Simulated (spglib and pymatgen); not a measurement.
This cell was written in a non-standard basis with a shifted origin.

```
CELL_PARAMETERS angstrom
      0.00000    -5.68538     0.00000
      7.50369     0.00000     0.00000
      7.30838     5.68538     9.44288
ATOMIC_POSITIONS crystal
  Ho 0.59501 0.48909 0.78825
  Ho 0.67081 0.92549 0.36405
  K  0.69141 0.89569 0.88465
  K  0.57441 0.51889 0.26765
  K  0.96481 0.32939 0.15805
  K  0.97081 0.98119 0.66405
  K  0.30101 0.08519 0.99425
  K  0.29501 0.43339 0.48825
  O  0.45771 0.91659 0.65095
  O  0.81861 0.31659 0.73535
  O  0.81531 0.10459 0.00855
  O  0.82511 0.89339 0.24225
  O  0.00021 0.09799 0.41695
  O  0.44721 0.09799 0.41695
  O  0.26561 0.31659 0.73535
  O  0.91851 0.68969 0.61175
  O  0.27291 0.89339 0.24225
  O  0.27941 0.74149 0.97265
  O  0.80811 0.49799 0.50135
  O  0.44071 0.52119 0.91005
  O  0.98641 0.67309 0.17965
  O  0.45051 0.30999 0.14375
  O  0.34731 0.72489 0.54055
  O  0.99291 0.52119 0.91005
  P  0.95431 0.45339 0.64755
  P  0.97371 0.89029 0.16695
  P  0.31151 0.96119 0.50475
  P  0.29211 0.52429 0.98535
```

### Question
Reduce this cell to its standard setting and name the space group.

### Answer
Monoclinic, point group 2/m, Pearson symbol mP28; the primitive cell holds 28 atoms. Sites, in one of the equivalent choices of origin:

Space group P2₁/m (No. 11); a = 7.5037 Å, b = 5.6854 Å, c = 9.4449 Å, α = 90.00°, β = 91.18°, γ = 90.00°

| atom | site | symmetry | x | y | z |
|---|---|---|---|---|---|
| K | 2e | m | 0.2040 | 0.2500 | 0.0819 |
| K | 2e | m | 0.6382 | 0.2500 | 0.4121 |
| K | 2e | m | 0.5031 | 0.7500 | 0.1915 |
| Ho | 2e | m | 0.0061 | 0.7500 | 0.2879 |
| P | 2e | m | 0.1825 | 0.2500 | 0.4286 |
| P | 2e | m | 0.7738 | 0.2500 | 0.0908 |
| O | 2e | m | 0.0180 | 0.7500 | 0.5356 |
| O | 2e | m | 0.2841 | 0.2500 | 0.5748 |
| O | 4f | 1 | 0.2315 | 0.0265 | 0.3408 |
| O | 4f | 1 | 0.8522 | 0.0261 | 0.1661 |
| O | 2e | m | 0.1703 | 0.7500 | 0.0676 |
| O | 2e | m | 0.5693 | 0.2500 | 0.1035 |

The structure is the DFT-relaxed one (GGA, GGA+U or r2SCAN) of Materials Project entry mp-1192630. By spglib and pymatgen, symprec 0.01 Å.
